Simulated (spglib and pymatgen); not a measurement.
## PrGaO3 in Pnma

Space group Pnma (No. 62); a = 5.610 Å, b = 7.837 Å, c = 5.509 Å, α = β = γ = 90.00°

```tsv
atom	site	symmetry	x	y	z
Pr	4c	.m.	0.0464	0.2500	0.9884
Ga	4b	-1	0.0000	0.0000	0.5000
O	8d	1	0.2106	0.5444	0.2120
O	4c	.m.	0.4805	0.2500	0.0824
```

Task: List all atoms of the conventional cell.

Result: 20 atoms, in fractional coordinates:

| atom | x | y | z |
|---|---|---|---|
| Pr | 0.0464 | 0.2500 | 0.9884 |
| Pr | 0.4536 | 0.7500 | 0.4884 |
| Pr | 0.5464 | 0.2500 | 0.5116 |
| Pr | 0.9536 | 0.7500 | 0.0116 |
| Ga | 0.0000 | 0.0000 | 0.5000 |
| Ga | 0.0000 | 0.5000 | 0.5000 |
| Ga | 0.5000 | 0.0000 | 0.0000 |
| Ga | 0.5000 | 0.5000 | 0.0000 |
| O | 0.2106 | 0.5444 | 0.2120 |
| O | 0.2106 | 0.9556 | 0.2120 |
| O | 0.2894 | 0.0444 | 0.7120 |
| O | 0.2894 | 0.4556 | 0.7120 |
| O | 0.7106 | 0.5444 | 0.2880 |
| O | 0.7106 | 0.9556 | 0.2880 |
| O | 0.7894 | 0.0444 | 0.7880 |
| O | 0.7894 | 0.4556 | 0.7880 |
| O | 0.0195 | 0.7500 | 0.5824 |
| O | 0.4805 | 0.2500 | 0.0824 |
| O | 0.5195 | 0.7500 | 0.9176 |
| O | 0.9805 | 0.2500 | 0.4176 |

The structure is the DFT-relaxed one (GGA, GGA+U or r2SCAN) of Materials Project entry mp-4535. Analysis: spglib and pymatgen, 0.01 Å.
